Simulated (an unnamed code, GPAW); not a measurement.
# A Au chain with two B atoms in line: relaxation, then transmission at several levels

Wanted: T(E) of a Au chain with two B atoms in line at a relaxed geometry in two programs, beside the unrelaxed structure.

Main program and level: GPAW 26.7.0 and the unnamed code; unnamed-code plane waves; relaxation of the junction with the lead ends held; PAW set soft_1, in the first sound run; inputs show where later runs differ.

Most raw output is cut from this account.

## 1. The structure

The cell holds 14 atoms: 12 Au and 2 B. Its edges and angles: a = 9.000 Å, b = 9.000 Å, c = 34.210 Å, α = 90.0°, β = 90.0°, γ = 90.0°. Regions: left lead, 6 atoms (6 Au); channel, 2 atoms (2 B); right lead, 6 atoms (6 Au). Vacuum lies along a and b. The structure is stacked along c, and the current runs across the ab planes.

## 2. Relaxing the atoms

Transmission follows bond lengths closely, so the atoms between the held lead ends are relaxed first, from a slightly shaken start that lets symmetry break.

File input.yaml:

```yaml
crystal:
  lattice:
    - [9.0, 0.0, 0.0]
    - [0.0, 9.0, 0.0]
    - [0.0, 0.0, 34.21]
  atoms:
    - { symbol: Au, position: [0.5, 0.5, 0.0380005846] }
    - { symbol: Au, position: [0.5, 0.5, 0.1140017539] }
    - { symbol: Au, position: [0.5, 0.5, 0.1900029231] }
    - { symbol: Au, position: [0.5, 0.5, 0.2660040924] }
    - { symbol: Au, position: [0.5023183992, 0.4967350861, 0.3406254104] }
    - { symbol: Au, position: [0.4902500981, 0.4988225595, 0.4191005025] }
    - { symbol: B, position: [0.5001102421, 0.5017061468, 0.4782431203] }
    - { symbol: B, position: [0.4970595138, 0.5088409557, 0.5218852018] }
    - { symbol: Au, position: [0.5012451769, 0.5091319361, 0.581893377] }
    - { symbol: Au, position: [0.5003809817, 0.4982937349, 0.6582880969] }
    - { symbol: Au, position: [0.5, 0.5, 0.7339959076] }
    - { symbol: Au, position: [0.5, 0.5, 0.8099970769] }
    - { symbol: Au, position: [0.5, 0.5, 0.8859982461] }
    - { symbol: Au, position: [0.5, 0.5, 0.9619994154] }
kpoints:
  mp_grid: { grid: [1, 1, 3] }
hamiltonian:
  xc: pbe
  pseudopotentials: { kind: paw, paw: { folder: soft_1 } }
scf:
  occupations: { method: fermi_dirac, width: 0.1 }
relax:
  f_tol: 0.03
  max_steps: 80
  constraints: [{ sites: [0, 1, 2, 3, 10, 11, 12, 13] }]
```

Run with:

```sh
$ dft run input.yaml --threads 4 --pin off --max-ram 8192MiB --backend cpu --events-out ev --progress --plain --runs-dir out
```

Elapsed: 2.9 min, on 4 threads of Arm Neoverse V1, shared host; peak memory 3.3 GiB.

The steps of the relaxation:

```csv
step,energy less that of the first step (eV),largest force component (eV/Å)
1,0.0000,5.6412
2,-0.5113,2.0428
3,-0.6513,0.3323
4,-0.7139,0.3982
5,-0.7318,0.1412
6,-0.7404,0.0446
7,-0.7416,0.0098
8,-0.7421,0.0142
```

The atoms that moved most (Å):

```csv
atom,dx,dy,dz,length
Au5,0.615,0.192,0.084,0.650
Au10,-0.407,-0.502,-0.047,0.648
B8,0.107,-0.091,0.087,0.165
B7,-0.024,-0.093,-0.092,0.133
Au9,0.055,-0.085,-0.030,0.105
Au6,0.062,-0.048,-0.004,0.078
```

Numbers from this step:

```
free energy         : -158105.5273 eV
smearing term TS    : 0.5309 eV
symmetry operations : 1
```

The relaxation lowered the energy of the cell by 0.742 eV.

## 3. Plane-wave reference (PBE)

Plane waves give the reference curve, free of the bias of atom-centred orbitals.

This step: unnamed-code plane waves; Landauer transmission by layers, zero bias; PAW set soft_1 (unnamed code).

File input.yaml:

```yaml
crystal:
  lattice:
    - [9.0, 0.0, 0.0]
    - [0.0, 9.0, 0.0]
    - [0.0, 0.0, 34.21]
  atoms:
    - { symbol: Au, position: [0.5, 0.5, 0.0380005846] }
    - { symbol: Au, position: [0.5, 0.5, 0.1140017539] }
    - { symbol: Au, position: [0.5, 0.5, 0.1900029231] }
    - { symbol: Au, position: [0.5, 0.5, 0.2660040924] }
    - { symbol: Au, position: [0.5706552091, 0.5180260357, 0.3430953155] }
    - { symbol: Au, position: [0.4970922911, 0.4934585654, 0.4189756143] }
    - { symbol: B, position: [0.4974259722, 0.4913265693, 0.4755681301] }
    - { symbol: B, position: [0.5090031575, 0.4987734503, 0.5244342885] }
    - { symbol: Au, position: [0.5073135729, 0.4996860989, 0.5810289259] }
    - { symbol: Au, position: [0.4551571035, 0.4425614921, 0.6569279936] }
    - { symbol: Au, position: [0.5, 0.5, 0.7339959076] }
    - { symbol: Au, position: [0.5, 0.5, 0.8099970769] }
    - { symbol: Au, position: [0.5, 0.5, 0.8859982461] }
    - { symbol: Au, position: [0.5, 0.5, 0.9619994154] }
kpoints:
  mp_grid: { grid: [1, 1, 3] }
hamiltonian:
  xc: pbe
  pseudopotentials: { kind: paw, paw: { folder: soft_1 } }
scf:
  occupations: { method: fermi_dirac, width: 0.1 }
output:
  transmission:
    leads: [[0, 1]]
    e_range: [-2, 2]
    de: 0.025
    kmesh: [1, 1]
    reduced_basis: true
  write_potential: true
  write_density: true
  volumetric_format: npy
  elf: true
```

Run time: 2.2 min. Hardware: 4 threads; peak memory 3.4 GiB; 7.7 min of CPU time.

Numbers from this step:

```
free energy                                             : -158105.5272 eV
lead level                                              : 0 eV from the Fermi level
transmission at the Fermi level (one spin)              : 0.3934
open channels of the lead at the Fermi level (one spin) : 1
step of the potential along the lead                    : 39.2 meV
offset of the lead                                      : 0 Å
filling of the lead less its bulk value, in size        : 99.2 meV
conductance                                             : 0.4165 G₀
```

One spin. Table of transmission, zone mean by energy, zero at the Fermi level:

```csv
energy (eV),"transmission, zone mean"
-2.000,0.243
-1.900,0.227
-1.800,0.818
-1.775,1.01
-1.700,0.578
-1.600,0.274
-1.500,0.249
-1.400,0.107
-1.300,0.102
-1.250,0.230
-1.200,0.130
-1.100,0.0594
-1.000,0.204
-0.925,0.461
-0.900,0.400
-0.800,0.344
-0.700,0.247
-0.600,0.226
-0.500,0.240
-0.400,0.281
-0.300,0.366
-0.225,0.432
-0.200,0.414
-0.100,0.342
0.000,0.393
0.100,0.696
0.150,0.984
0.200,0.151
0.300,9.5e-4
0.400,0.0164
0.500,0.0269
0.600,0.0329
0.700,0.0366
0.800,0.0393
0.900,0.0417
1.000,0.0440
1.100,0.0464
1.200,0.0490
1.300,0.0520
1.400,0.0554
1.500,0.0593
1.600,0.0637
1.700,0.0686
1.800,0.0741
1.900,0.0803
2.000,0.0871
```

One spin. Open channels, zone mean against energy, zero at the Fermi level:

```csv
energy (eV),"open channels, zone mean"
-2.000,3
-1.900,3
-1.800,3
-1.700,3
-1.600,3
-1.500,3
-1.400,5
-1.300,5
-1.200,5
-1.100,5
-1.000,6
-0.900,4
-0.800,4
-0.700,4
-0.600,4
-0.500,4
-0.400,4
-0.300,4
-0.200,3
-0.100,1
0.000,1
0.100,1
0.200,1
0.300,1
0.400,1
0.500,1
0.600,1
0.700,1
0.800,1
0.900,1
1.000,1
1.100,1
1.200,1
1.300,1
1.400,1
1.500,1
1.600,1
1.700,1
1.800,1
1.900,1
2.000,1
```

Crystal 0, spin -, k parallel (0, 0); distinct values, listed up to 1.5 1/Å. Table of Im kz of the slowest decaying states by energy, zero at the Fermi level:

```csv
energy (eV),decay 1 (Å⁻¹),decay 2 (Å⁻¹),decay 3 (Å⁻¹),decay 4 (Å⁻¹)
-2.000,0.627,0.714,0.715,1.45
-1.800,0.557,0.590,0.590,1.44
-1.600,0.402,0.403,0.474,1.42
-1.400,0.370,1.40,1.40,1.40
-1.200,0.217,1.38,1.38,1.38
-1.000,1.36,1.36,1.36,1.47
-0.800,0.332,0.332,1.34,1.35
-0.600,0.522,0.522,1.32,1.33
-0.400,0.637,0.637,1.30,1.31
-0.200,0.0958,0.721,0.721,1.28
0.000,0.122,0.123,0.248,0.787
0.200,0.197,0.197,0.338,0.840
0.400,0.245,0.245,0.406,0.885
0.600,0.279,0.280,0.462,0.923
0.800,0.306,0.306,0.509,0.956
1.000,0.327,0.327,0.548,0.986
1.200,0.343,0.343,0.582,1.01
1.400,0.355,0.355,0.612,1.03
1.600,0.363,0.363,0.639,1.06
1.800,0.368,0.368,0.662,1.05
2.000,0.370,0.370,0.683,1.03
```

Crystal 0, spin -, k parallel (0, 0). Table of Re kz of states that move upwards by energy, zero at the Fermi level:

```csv
energy (eV),channel 1 (Å⁻¹),channel 2 (Å⁻¹),channel 3 (Å⁻¹),channel 4 (Å⁻¹),channel 5 (Å⁻¹),channel 6 (Å⁻¹)
-2.000,-0.693,-0.693,0.644,-,-,-
-1.800,-0.629,-0.629,0.672,-,-,-
-1.600,-0.569,-0.568,0.701,-,-,-
-1.400,-0.511,-0.511,0.244,0.245,0.732,-
-1.200,-0.454,-0.454,0.588,0.588,0.767,-
-1.000,-0.397,-0.397,0.210,0.806,0.898,0.898
-0.800,-0.339,-0.338,0.369,0.853,-,-
-0.600,-0.277,-0.276,0.475,0.915,-,-
-0.400,-0.206,-0.206,0.556,1.01,-,-
-0.200,-0.110,-0.109,0.620,-,-,-
0.000,0.671,-,-,-,-,-
0.200,0.713,-,-,-,-,-
0.400,0.748,-,-,-,-,-
0.600,0.778,-,-,-,-,-
0.800,0.804,-,-,-,-,-
1.000,0.829,-,-,-,-,-
1.200,0.851,-,-,-,-,-
1.400,0.873,-,-,-,-,-
1.600,0.893,-,-,-,-,-
1.800,0.913,-,-,-,-,-
2.000,0.932,-,-,-,-,-
```

The electrostatic potential energy of an electron (with the applied field's), less the Fermi level, planar mean oscillates, so the rows of the table below give means over windows of 2.57 Å about each position, cut where the curve ends. Its maxima inside the range that stand out by 2 % of the span (Å: eV): 2.6: 6.08, 5.3: 6.04, 7.8: 6.00, 10.4: 5.82, 13.0: 5.46, 15.4: 5.04, 17.1: 4.83, 18.8: 5.04, 21.2: 5.46, 23.8: 5.82, 26.4: 6.00, 28.9: 6.04, 31.6: 6.08. Its minima: 1.3: 4.50, 3.8: 4.47, 6.6: 4.49, 9.1: 4.33, 11.8: 4.14, 14.4: 3.70, 16.2: 4.17, 18.0: 4.17, 19.8: 3.70, 22.4: 4.15, 25.1: 4.33, 27.7: 4.49, 30.4: 4.47, 32.9: 4.50.

The electrostatic potential energy of an electron (with the applied field's), less the Fermi level, planar mean by z; means over each step:

```csv
z (Å),"electrostatic potential energy of an electron (with the applied field's), less the Fermi level, planar mean (eV)"
1.28,5.29
3.85,5.26
6.42,5.26
8.99,5.13
11.56,4.92
14.13,4.50
16.70,4.52
19.27,4.33
21.84,4.80
24.41,5.09
26.98,5.25
29.55,5.27
32.12,5.30
```

The valence density, planar mean oscillates, so the rows of the table below give means over windows of 2.57 Å about each position, cut where the curve ends. Its maxima inside the range that stand out by 2 % of the span (Å: e/Å³): 1.3: 0.213, 3.8: 0.211, 6.6: 0.211, 9.1: 0.213, 11.7: 0.213, 14.4: 0.212, 19.8: 0.212, 22.5: 0.213, 25.1: 0.213, 27.7: 0.211, 30.4: 0.211, 32.9: 0.213. Its minima: 2.6: 0.0153, 5.1: 0.0152, 7.8: 0.0154, 10.4: 0.0140, 13.1: 0.0151, 18.0: 0.0184, 21.1: 0.0151, 23.8: 0.0140, 26.4: 0.0154, 29.1: 0.0152, 31.6: 0.0153.

Table of valence density, planar mean by z; means over each step:

```csv
z (Å),"valence density, planar mean (e/Å³)"
1.28,0.0911
3.85,0.0910
6.42,0.0913
8.99,0.0910
11.56,0.0914
14.13,0.0917
16.70,0.0217
19.27,0.0916
21.84,0.0908
24.41,0.0893
26.98,0.0904
29.55,0.0901
32.12,0.0901
```

ELF in the ca plane at fractional y = 0.499, with atoms of Au and B within 0.2 Å of it. It is the smooth field of the valence electrons, not physical close to the nuclei.

Ten even steps from '0' (0.00) to '9' (0.97), each cell a mean:
```
00000000000000000000000000000000000000000000
00000000000000000000000000000000000000000000
00000000000000000000000000000000000000000000
00000000000010000000000000000000000000000000
00000000001111100000000000000000000000000000
00000000001222210000000000000000011100000000
10001110012233211011111100001111122210000000
11112221112344321122322211122233333321001111
21123332113455422223334443455565434431112222
32234443223566432234434655787577444542123333
32245554224576432245544743897257445642233443
42246764223455432357744731897147457753234454
42245664223344332356644741898257446652234554
32234553212333321245544764787467445542234554
22123432111222211234434665665455434432234444
21112322100111100123333443332223333321123333
10011211100000000122222221110011122110122332
00000110000000000011111100000000011000012222
00000000000000000000000000000000000000001111
00000000000000000000000000000000000000000000
00000000000000000000000000000000000000000000
00000000000000000000000000000000000000000000
00000000000000000000000000000000000000000000
00000000000000000000000000000000000000000000
```
Columns run along c (16.0 Å, from fractional 0.21 to 0.68 of the cell), rows up along a (9.0 Å). Atoms in or near the plane, at fractional coordinates: Au at (0.27, 0.50), Au at (0.34, 0.57), Au at (0.42, 0.50), B at (0.48, 0.50), B at (0.52, 0.51), Au at (0.58, 0.51).

Electrostatic potential energy in the ca plane at fractional y = 0.499, with atoms of Au and B within 0.2 Å of it. With pseudopotentials it is smooth inside the atoms' cores, unlike the true potential.

Values in eV, 13 rows by 16 columns, each cell a mean:
```
  2   2   2   2   2   2   2   1   1   1   1   1   1   2   2   2
  2   2   2   2   2   2   2   1   1   1   1   1   1   2   2   2
  2   2   2   2   1   1   2   1   1   1   1   1   1   1   2   2
  2   2   2   1  -2   0   1   1   1   1   1   1   1   1   2   2
  0  -2  -2  -5 -33 -13  -2  -3  -1  -2  -2  -1  -6  -3   1   1
 -9 -27 -29 -13 -47 -25 -21 -34 -14 -18 -24 -16 -39 -22  -3  -8
-17 -39 -41  -7 -28 -11 -33 -46 -28 -35 -35 -26 -46 -30 -17 -37
 -5 -18 -19   0  -1   0 -15 -26  -8 -12  -9  -6 -22 -11 -15 -34
  1   0   0   2   2   1  -1  -1   0  -1   0   0   0   0  -2  -5
  2   2   2   2   2   2   1   1   1   1   1   1   1   1   1   1
  2   2   2   2   2   2   1   1   1   1   1   1   1   2   2   2
  2   2   2   2   2   2   2   1   1   1   1   1   1   2   2   2
  2   2   2   2   2   2   2   1   1   1   1   1   1   2   2   2
```
Columns run along c (16.0 Å, from fractional 0.21 to 0.68 of the cell; values clipped at the 3rd and 97th percentile), rows up along a (9.0 Å). Atoms in or near the plane, at fractional coordinates: Au at (0.27, 0.50), Au at (0.34, 0.57), Au at (0.42, 0.50), B at (0.48, 0.50), B at (0.52, 0.51), Au at (0.58, 0.51).

Valence density in the ca plane at fractional y = 0.499, with atoms of Au and B within 0.2 Å of it. It is the smooth field of the valence electrons, not physical close to the nuclei.

Values in units of 1e0 e/Å³, 13 rows by 16 columns, each cell a mean:
```
0.0 0.0 0.0 0.0 0.0 0.0 0.0 0.0 0.0 0.0 0.0 0.0 0.0 0.0 0.0 0.0
0.0 0.0 0.0 0.0 0.0 0.0 0.0 0.0 0.0 0.0 0.0 0.0 0.0 0.0 0.0 0.0
0.0 0.0 0.0 0.0 0.0 0.0 0.0 0.0 0.0 0.0 0.0 0.0 0.0 0.0 0.0 0.0
0.0 0.0 0.0 0.1 0.2 0.1 0.0 0.0 0.0 0.0 0.0 0.0 0.0 0.0 0.0 0.0
0.1 0.2 0.2 0.4 3.6 1.0 0.2 0.3 0.1 0.1 0.1 0.1 0.4 0.2 0.0 0.1
0.7 2.9 3.2 0.9 9.3 2.5 1.7 3.8 0.6 0.5 0.5 0.7 5.1 1.8 0.3 0.5
1.3 6.2 6.9 0.5 2.7 0.9 3.9 9.0 1.0 0.7 0.7 1.1 9.0 3.2 1.3 4.0
0.4 1.5 1.7 0.1 0.2 0.1 1.0 2.4 0.4 0.3 0.3 0.3 1.8 0.7 1.2 3.5
0.1 0.1 0.1 0.0 0.0 0.0 0.1 0.1 0.1 0.0 0.0 0.0 0.1 0.1 0.2 0.4
0.0 0.0 0.0 0.0 0.0 0.0 0.0 0.0 0.0 0.0 0.0 0.0 0.0 0.0 0.0 0.0
0.0 0.0 0.0 0.0 0.0 0.0 0.0 0.0 0.0 0.0 0.0 0.0 0.0 0.0 0.0 0.0
0.0 0.0 0.0 0.0 0.0 0.0 0.0 0.0 0.0 0.0 0.0 0.0 0.0 0.0 0.0 0.0
0.0 0.0 0.0 0.0 0.0 0.0 0.0 0.0 0.0 0.0 0.0 0.0 0.0 0.0 0.0 0.0
```
Columns run along c (16.0 Å, from fractional 0.21 to 0.68 of the cell), rows up along a (9.0 Å). Atoms in or near the plane, at fractional coordinates: Au at (0.27, 0.50), Au at (0.34, 0.57), Au at (0.42, 0.50), B at (0.48, 0.50), B at (0.52, 0.51), Au at (0.58, 0.51).

The largest of the program's own error estimates on the conductance is 28 %. T at the Fermi level is 0.393; the potential still steps by 39.2 meV from one lead period to the next, more than the program accepts for a lead, so the cell is too short for a firm reference, and the program's own error estimates apply.

## 4. Double-zeta polarised basis

Localised orbitals split the wire into layers that couple to their neighbours alone, which is what the Green's function method needs; double zeta with polarisation is the usual level for numbers.

This step: GPAW LCAO, PAW setups; Landauer transmission from Green's functions with principal layers (ASE), zero bias (GPAW 26.7.0).

File run.py:

```python
import json
import numpy as np
from ase import Atoms
from ase.transport.calculators import TransportCalculator
from gpaw import GPAW, FermiDirac
from gpaw.lcao.tools import get_lcao_hamiltonian
from scipy.linalg import eigh

# The junction with lead layers at both ends, along the third cell vector
device = Atoms(
    ['Au', 'Au', 'Au', 'Au', 'Au', 'Au', 'B', 'B', 'Au', 'Au', 'Au', 'Au', 'Au', 'Au'],
    positions=[
        [4.50000, 4.50000, 1.30000],
        [4.50000, 4.50000, 3.90000],
        [4.50000, 4.50000, 6.50000],
        [4.50000, 4.50000, 9.10000],
        [5.13590, 4.66223, 11.73729],
        [4.47383, 4.44113, 14.33316],
        [4.47683, 4.42194, 16.26919],
        [4.58103, 4.48896, 17.94090],
        [4.56582, 4.49717, 19.87700],
        [4.09641, 3.98305, 22.47351],
        [4.50000, 4.50000, 25.11000],
        [4.50000, 4.50000, 27.71000],
        [4.50000, 4.50000, 30.31000],
        [4.50000, 4.50000, 32.91000]],
    cell=[[9.0, 0.0, 0.0], [0.0, 9.0, 0.0], [0.0, 0.0, 34.21]],
    pbc=True)

# One principal layer of the lead: the first 3 atoms of the device
lead = Atoms(
    ['Au', 'Au', 'Au'],
    positions=[
        [4.50000, 4.50000, 1.30000],
        [4.50000, 4.50000, 3.90000],
        [4.50000, 4.50000, 6.50000]],
    cell=[[9.0, 0.0, 0.0], [0.0, 9.0, 0.0], [0.0, 0.0, 7.8]],
    pbc=True)

settings = dict(mode='lcao', basis='dzp', xc='PBE', h=0.2,
                occupations=FermiDirac(0.1), maxiter=250,
                mixer=dict(beta=0.1, nmaxold=8, weight=100.0),
                convergence=dict(density=0.0001))
energies = np.arange(-2, 2 + 1e-9, 0.025)
eta = 0.0001
n1, n2 = 1, 1
# k and -k transmit alike, so half of the mesh across the current serves
mesh = [(i, j) for i in range(n1) for j in range(n2) if (i, j) <= (-i % n1, -j % n2)]
weights = np.array([1 if (i, j) == (-i % n1, -j % n2) else 2 for i, j in mesh]) / (n1 * n2)

# [... helper functions left out ...]
fermi_lead = ground_state(lead, (1, 1, 15), 'lead.txt')
fermi_device = ground_state(device, (1, 1, 3), 'device.txt')
# [... loop over the mesh left out, but for ...]
        # Shift the lead onto the potential of the device's first layer
        shift = ((H[:, 0, 0] - H0[:, 0, 0]) / S0[0, 0]).real.mean()
# [...]
kT = 8.617333e-5 * 300
bias = [0.1, 0.2, 0.5, 1.0, 1.5, 2.0]
# [... integrals and printing left out ...]
```

Run with:

```sh
$ OMP_NUM_THREADS=1 OPENBLAS_NUM_THREADS=1 python run.py
```

Numbers from this step:

* conductance: 0.3858 G₀
* largest coupling past the next principal layer: 2.46e-7 eV
* largest misfit of the first principal layer: 0.1247 eV
* shift that aligns the lead: -0.005711 eV
* basis functions of the junction: 206
* basis functions of a principal layer: 45
* transmission at the Fermi level (one spin): 0.3603

One spin. The transmission, zone mean by energy, zero at the Fermi level:

```csv
energy (eV),"transmission, zone mean"
-2.000,0.166
-1.900,0.696
-1.850,0.999
-1.800,0.747
-1.700,0.377
-1.600,0.252
-1.500,0.190
-1.400,0.156
-1.300,0.150
-1.200,0.0536
-1.100,0.295
-1.075,0.402
-1.000,0.133
-0.900,0.401
-0.875,0.407
-0.800,0.142
-0.700,0.208
-0.600,0.207
-0.500,0.233
-0.400,0.275
-0.300,0.347
-0.250,0.438
-0.200,0.402
-0.100,0.320
0.000,0.360
0.100,0.700
0.125,0.894
0.200,0.0479
0.300,0.00981
0.400,0.0289
0.500,0.0385
0.600,0.0434
0.700,0.0464
0.800,0.0489
0.900,0.0498
1.000,0.0516
1.100,0.0534
1.200,0.0556
1.300,0.0581
1.400,0.0610
1.500,0.0645
1.600,0.0684
1.700,0.0730
1.800,0.0782
1.900,0.0840
2.000,0.0906
```

Not self-consistent under bias; the bias window is split evenly. Table of current through one cell, from the zero-bias transmission by bias:

```csv
bias (V),"current through one cell, from the zero-bias transmission (μA)"
0.100,3.06
0.200,6.42
0.500,14.1
1.000,20.5
1.500,25.5
2.000,31.8
```

Table of transmission of the three most open eigenchannels by energy, zero at the Fermi level:

```csv
energy (eV),channel 1,channel 2,channel 3
-2.000,0.163,0.00273,3.4e-6
-1.900,0.692,0.00369,1.1e-5
-1.800,0.741,0.00564,5.3e-4
-1.700,0.367,0.00847,0.00196
-1.600,0.235,0.0129,0.00383
-1.500,0.164,0.0196,0.00614
-1.400,0.114,0.0311,0.0107
-1.300,0.0613,0.0602,0.0289
-1.200,0.0526,6.6e-4,4.3e-4
-1.100,0.284,0.00649,0.00454
-1.000,0.123,0.00559,0.00459
-0.900,0.395,0.00402,0.00217
-0.800,0.120,0.0185,0.00363
-0.700,0.205,0.00177,0.00132
-0.600,0.205,0.00125,0.00120
-0.500,0.230,0.00135,9.0e-4
-0.400,0.273,0.00162,8.0e-4
-0.300,0.344,0.00208,8.0e-4
-0.200,0.400,0.00200,9.4e-7
-0.100,0.320,2.6e-9,0
0.000,0.360,1.5e-12,0
0.100,0.700,0,0
0.200,0.0479,0,0
0.300,0.00981,0,0
0.400,0.0289,0,0
0.500,0.0385,0,0
0.600,0.0434,0,0
0.700,0.0464,0,0
0.800,0.0489,0,0
0.900,0.0498,0,0
1.000,0.0516,0,0
1.100,0.0534,0,0
1.200,0.0556,0,0
1.300,0.0581,0,0
1.400,0.0610,0,0
1.500,0.0645,0,0
1.600,0.0684,0,0
1.700,0.0730,0,0
1.800,0.0782,0,0
1.900,0.0840,0,0
2.000,0.0906,0,0
```

At the Fermi level T is 0.360 against 0.393 in plane waves. Couplings past the next layer reach 2.5e-7 eV, small enough to drop; the matrix elements of the cell's first layer differ from the bulk lead's by up to 0.12 eV. That layer keeps its own values in the calculation, and only beyond it is the lead taken as perfect. The Fermi levels of lead and junction count from different zeros of potential, one for each periodic cell; with both set to zero, the small remaining shift is what aligns them. Without spin-orbit coupling, which is large for these atoms, channel counts and T are those of the scalar-relativistic bands. By hand: G = 0.3858 × 77.48 μS = 29.9 μS, a resistance of 33.5 kΩ; at 0.1 V a linear junction would pass 2.99 μA, and the integral over the bias window gives 3.06 μA.

[end of part 1 of 2]

[Logs are printed without paths, hosts, clocks, repeated set-up lines and the standing remarks that a program may print on its own settings, such as how far it seeks lower states.]

[Hosts, paths, dates, database ids (printed as entryN), source tags and the programs' standing remarks are cut or masked in the printed files.]
